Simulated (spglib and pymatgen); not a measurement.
# Tb3TaO7: a form to analyse

```yaml
crystal:
  lattice:
    - [3.76316, -5.26323, 0.00000]
    - [3.76316, 5.26323, 0.00000]
    - [0.00000, 0.00000, 7.45982]
  atoms:
    - { symbol: Tb, position: [0.46490, 0.00030, 0.25790] }
    - { symbol: Tb, position: [0.53510, 0.99970, 0.75790] }
    - { symbol: Tb, position: [0.00030, 0.46490, 0.74210] }
    - { symbol: Tb, position: [0.99970, 0.53510, 0.24210] }
    - { symbol: Tb, position: [0.46720, 0.46720, 0.00000] }
    - { symbol: Tb, position: [0.53280, 0.53280, 0.50000] }
    - { symbol: Ta, position: [0.00190, 0.00190, 0.50000] }
    - { symbol: Ta, position: [0.99810, 0.99810, 0.00000] }
    - { symbol: O, position: [0.93330, 0.06670, 0.75000] }
    - { symbol: O, position: [0.06670, 0.93330, 0.25000] }
    - { symbol: O, position: [0.63880, 0.36120, 0.75000] }
    - { symbol: O, position: [0.36120, 0.63880, 0.25000] }
    - { symbol: O, position: [0.30850, 0.05230, 0.54240] }
    - { symbol: O, position: [0.69150, 0.94770, 0.04240] }
    - { symbol: O, position: [0.05230, 0.30850, 0.45760] }
    - { symbol: O, position: [0.94770, 0.69150, 0.95760] }
    - { symbol: O, position: [0.62890, 0.37110, 0.25000] }
    - { symbol: O, position: [0.37110, 0.62890, 0.75000] }
    - { symbol: O, position: [0.91810, 0.67310, 0.52470] }
    - { symbol: O, position: [0.08190, 0.32690, 0.02470] }
    - { symbol: O, position: [0.67310, 0.91810, 0.47530] }
    - { symbol: O, position: [0.32690, 0.08190, 0.97530] }
```

Problem. Write the same structure as an XYZ file.

Solution. 
```xyz
22
Lattice="3.7632 -5.2632 0.0000 3.7632 5.2632 0.0000 0.0000 0.0000 7.4598" Properties=species:S:1:pos:R:3 pbc="T T T"
Tb     1.7506    -2.4453     1.9239
Tb     5.7757     2.4453     5.6538
Tb     1.7506     2.4453     5.5359
Tb     5.7757    -2.4453     1.8060
Tb     3.5163     0.0000     0.0000
Tb     4.0100     0.0000     3.7299
Ta     0.0143     0.0000     3.7299
Ta     7.5120     0.0000     0.0000
O      3.7632    -4.5611     5.5949
O      3.7632     4.5611     1.8650
O      3.7632    -1.4611     5.5949
O      3.7632     1.4611     1.8650
O      1.3577    -1.3484     4.0462
O      6.1686     1.3484     0.3163
O      1.3577     1.3484     3.4136
O      6.1686    -1.3484     7.1435
O      3.7632    -1.3569     1.8650
O      3.7632     1.3569     5.5949
O      5.9879    -1.2895     3.9142
O      1.5384     1.2895     0.1843
O      5.9879     1.2895     3.5457
O      1.5384    -1.2895     7.2756
```

The structure is the DFT-relaxed one (GGA, GGA+U or r2SCAN) of Materials Project entry mp-1101314. (spglib and pymatgen; tolerance 0.01 Å.)
